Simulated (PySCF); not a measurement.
Gas-phase reaction: C2F6 → 3 F2 + 2 C

Energies from PySCF, thermal terms from the rigid-rotor harmonic-oscillator model, ideal gas at 1 bar. † marks an energy on the PBE0/def2-TZVP geometry and frequencies; other levels use their own. MP2 freezes the core. 6-31G* has spherical d functions here. Open shells (unrestricted): C (multiplicity 3, electronic degeneracy 9); the rest are closed-shell singlets. Spin-orbit splitting is ignored; it lowers the true energy and changes the entropy of C. B3LYP is the form with VWN-RPA correlation. MP2 isn't extrapolated to the basis-set limit; its ΔH°(298 K) is 2880.3 kJ in def2-SVP and 2864.1 kJ in def2-TZVPP. The harmonic model lacks anharmonicity and excited electronic states, which grow with temperature; levels with a mode under 35 cm⁻¹ are left out. Internal rotation in C2F6 is treated as a harmonic vibration of one conformer, which makes the entropy rough.

ΔH° and ΔS° at 298 K: B3LYP/6-31G* 2776 kJ, 588 J/K; BLYP/def2-TZVP† 2651 kJ, 591 J/K; HF/def2-TZVP† 2563 kJ, 591 J/K; MP2/def2-SVP† 2880 kJ, 591 J/K; MP2/def2-TZVPP† 2864 kJ, 591 J/K.

Task: With the heat capacities included, give log10 K (1 bar) at 500, 600, 800, 1200, 1600 K from B3LYP/6-31G*, BLYP/def2-TZVP†, HF/def2-TZVP†, MP2/def2-SVP†, MP2/def2-TZVPP†.

Result: 
```csv
T (K),B3LYP/6-31G*,BLYP/def2-TZVP†,HF/def2-TZVP†,MP2/def2-SVP†,MP2/def2-TZVPP†
500,-259.2,-246.0,-236.8,-269.9,-268.2
600,-210.8,-199.8,-192.1,-219.7,-218.3
800,-150.4,-142.0,-136.3,-157.0,-155.9
1200,-90.0,-84.4,-80.5,-94.3,-93.6
1600,-59.8,-55.6,-52.8,-63.1,-62.6
```
